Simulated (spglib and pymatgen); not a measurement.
A powder of RbBa$_{4}$Sb$_{3}$O is tetragonal.

Simulated powder pattern, Cu Kα, λ = 1.54184 Å (kinematic, ideal powder, no thermal factors, no anomalous dispersion; the 18 strongest lines at most, above 1 %, up to 2θ = 90°):

```tsv
2θ (°)	I/Imax (%)
25.38	5.7
27.16	100
27.82	7.5
29.00	24
31.19	38
32.02	12
35.02	7.6
39.28	10
41.40	5.3
44.25	6.0
45.30	9.2
47.76	8.6
51.93	10
54.00	7.2
54.17	10
56.18	7.0
57.12	13
79.58	5.0
```

Problem. Index the lines and give the lattice centring and cell parameters.

Solution. Centring I, a = b = 9.0691 Å, c = 16.7714 Å, α = β = γ = 90.00°. Lines: 25.38° (114), 27.16° (213), 27.82° (220), 29.00° (204), 31.19° (310), 32.02° (006), 35.02° (116), 39.28° (323), 41.40° (411), 44.25° (413), 45.30° (316), 47.76° (334), 51.93° (406), 54.00° (336), 54.17° (219), 56.18° (514), 57.12° (523), 79.58° (644). The structure behind the pattern has space group I4/mcm (No. 140); the lines alone need not fix it.

Coordinates from mp-559270 of the Materials Project (computed, not measured). By spglib and pymatgen, symprec 0.01 Å.
